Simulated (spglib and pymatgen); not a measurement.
**Dy₂CO₅ structure problem**

An unreduced description of a crystal follows.

```xyz
16
Lattice="-6.5723 12.9121 4.1251 -3.3456 -1.8907 0.5879 -0.9201 -1.5664 3.4370" Properties=species:S:1:pos:R:3 pbc="T T T"
C     -6.3989    10.1393     4.2791
C     -3.7424     3.1729     2.8106
Dy    -8.5183     5.5622     6.6043
Dy    -5.8888     4.2929     4.5103
Dy   -10.5791     9.6109     7.8978
Dy    -3.8279     0.2442     3.2168
O     -7.5243     3.6185     5.9793
O     -2.8651     2.4986     2.1405
O     -7.2762    10.8137     4.9492
O     -4.9942    -1.3521     4.3913
O     -6.2778     8.8521     4.3225
O     -2.8406    -1.7049     2.5981
O     -4.5397     2.5268     3.5629
O     -5.6017    10.7854     3.5269
O     -6.8828     6.2366     5.1353
O     -3.8636     4.4602     2.7672
```

### Question
Determine the space group and list the independent atoms.

### Answer
Orthorhombic, point group mmm, Pearson symbol oS32; the primitive cell holds 16 atoms. Sites, in one of the equivalent choices of origin:

Space group Cmcm (No. 63); a = 3.7558 Å, b = 6.8079 Å, c = 15.0643 Å, α = β = γ = 90.00°

```json
[
 {"atom": "Dy", "site": "8f", "symmetry": "m..", "x": "0.0000", "y": "0.6646", "z": "0.0932"},
 {"atom": "C", "site": "4c", "symmetry": "m2m", "x": "0.0000", "y": "0.0738", "z": "0.7500"},
 {"atom": "O", "site": "8f", "symmetry": "m..", "x": "0.0000", "y": "0.0148", "z": "0.1740"},
 {"atom": "O", "site": "8f", "symmetry": "m..", "x": "0.0000", "y": "0.3362", "z": "0.0575"},
 {"atom": "O", "site": "4c", "symmetry": "m2m", "x": "0.0000", "y": "0.7393", "z": "0.2500"}
]
```

The structure is the DFT-relaxed one (GGA, GGA+U or r2SCAN) of Materials Project entry mp-1225362. Worked out with spglib and pymatgen to 0.01 Å.
